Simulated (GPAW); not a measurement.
Entries from a set of simulations; values are calculated unless marked as measured.

```xyz
2
Lattice="0.000 2.672 2.672 2.672 0.000 2.672 2.672 2.672 0.000" Properties=species:S:1:pos:R:3 pbc="T T T" subject="KF (Carobbiite): G0W0 with GPAW, start to end" method="DFT, PBE, plane waves, PAW (and 1 further level or step)" program="GPAW 26.7.0" settings_of_one_run="cutoff 600 eV, GPAW PAW setups 1.2.1 data release, 6×6×6 k-mesh, nbands 96" cost="4 runs, 87 s in all on 4 MPI ranks of Arm Neoverse V2, shared host (the runs of this entry)" notes="The cell and positions come from the Crystallography Open Database and are kept as given unless a step says otherwise. Bands and cutoff are finite, so the gap is not at the basis limit. The miss can reach some tenths of an eV and take either sign; the mesh is an error of its own." pbe_gap="6.18 eV, direct" g0w0_gap_on_the_mesh="9.54 eV" gw_settings="6×6×6 mesh, 86 bands, screening to 100 eV, Godby-Needs plasmon pole" known_limits="not at the basis limit"
K     0.000    0.000    0.000
F     2.672    2.672    2.672
```

[Paths, hosts, dates, memory and timing lines, banners, echoed tables and standing remarks are left out of the program output.]

[Logs are printed without paths, hosts, clocks, repeated set-up lines and the standing remarks that a program may print on its own settings, such as how far it seeks lower states.]

[Runs of the session that timed out or met a known fault of the program may be left out.]

[Hosts, paths, dates, database ids (printed as entryN), source tags and the programs' standing remarks are cut or masked in the printed files.]
